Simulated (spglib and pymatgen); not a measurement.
## LiSmO2 structure problem

An unreduced description of a crystal follows.

```xyz
16
Lattice="-5.6849 0.0000 0.0000 4.4410 0.0000 5.5338 1.2439 5.9964 -5.5338" Properties=species:S:1:pos:R:3 pbc="T T T"
Li     1.3237     0.3783     1.4014
Li    -0.0949     4.7089    -0.5576
Li     4.9680     3.3765     2.2093
Li    -3.7392     1.7107    -1.3655
O     -0.0479     1.7433     1.5544
O      1.2767     3.3438    -0.7106
O     -3.7862     4.7415    -3.4775
O     -0.6699     0.3456     4.3213
O      3.9266     4.1101     0.5155
O      2.3652     1.1119     3.0952
O     -2.6978     0.9770     0.3283
O     -1.1364     3.9752    -2.2514
Sm     2.0666     2.9621     1.5064
Sm    -0.8378     2.1251    -0.6626
Sm     2.6886     5.1233    -1.2606
Sm    -0.2159     5.9603    -3.4295
```

### Question
What is the symmetry of this crystal? Give space group, standard cell and sites.

### Answer
Monoclinic, point group 2/m, Pearson symbol mP16; the primitive cell holds 16 atoms. Sites, in one of the equivalent choices of origin:

Space group P2₁/c (No. 14); a = 5.685 Å, b = 5.996 Å, c = 5.672 Å, α = 90.00°, β = 102.67°, γ = 90.00°

```json
[
 {"atom": "Li", "site": "4e", "symmetry": "1", "x": "0.3365", "y": "0.3611", "z": "0.3230"},
 {"atom": "Sm", "site": "4e", "symmetry": "1", "x": "0.7983", "y": "0.4302", "z": "0.1960"},
 {"atom": "O", "site": "4e", "symmetry": "1", "x": "0.5717", "y": "0.1335", "z": "0.2953"},
 {"atom": "O", "site": "4e", "symmetry": "1", "x": "0.0863", "y": "0.2388", "z": "0.0169"}
]
```

Structure: Materials Project mp-7800, relaxed with DFT. Worked out with spglib and pymatgen to 0.01 Å.
